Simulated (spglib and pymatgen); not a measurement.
Space group P6₃/mmc (No. 194); a = b = 5.9548 Å, c = 14.5756 Å, α = β = 90.00°, γ = 120.00°

| atom | site | symmetry | x | y | z |
|---|---|---|---|---|---|
| Ba | 4f | 3m. | 0.3333 | 0.6667 | 0.0937 |
| Ba | 2b | -6m2 | 0.0000 | 0.0000 | 0.2500 |
| Ho | 2a | -3m. | 0.0000 | 0.0000 | 0.0000 |
| Ru | 4f | 3m. | 0.6667 | 0.3333 | 0.1638 |
| O | 12k | .m. | 0.3519 | 0.1759 | 0.0875 |
| O | 6h | mm2 | 0.5103 | 0.0206 | 0.2500 |

Primitive lattice vectors (Å):
```
 5.9548   0.0000   0.0000
-2.9774   5.1571   0.0000
 0.0000   0.0000  14.5756
```

Give the reciprocal lattice vectors (with 2π) and the volume of the Brillouin zone.

rows in 1/Å:
```
1.0551  0.6092  0.0000
0.0000  1.2184  0.0000
0.0000  0.0000  0.4311
```

Zone volume 0.5542 Å⁻³.

Reduce the Γ-centred 5×5×2 Monkhorst–Pack mesh by symmetry and time reversal: how many points are left?

10 of 50.

Which high-symmetry points and path would a band plot use?

Several could match; the one computed here: the path of Hinuma et al. (seekpath, lattice type hP2): Γ–M, M–K, K–Γ, Γ–A, A–L, L–H, H–A, L–M, H–K.

| point | k1 | k2 | k3 |
|---|---|---|---|
| Γ | 0.0000 | 0.0000 | 0.0000 |
| M | 0.5000 | 0.0000 | 0.0000 |
| K | 0.3333 | 0.3333 | 0.0000 |
| A | 0.0000 | 0.0000 | 0.5000 |
| L | 0.5000 | 0.0000 | 0.5000 |
| H | 0.3333 | 0.3333 | 0.5000 |

The structure is the DFT-relaxed one (GGA, GGA+U or r2SCAN) of Materials Project entry mp-1214536. Worked out with spglib and pymatgen to 0.01 Å.
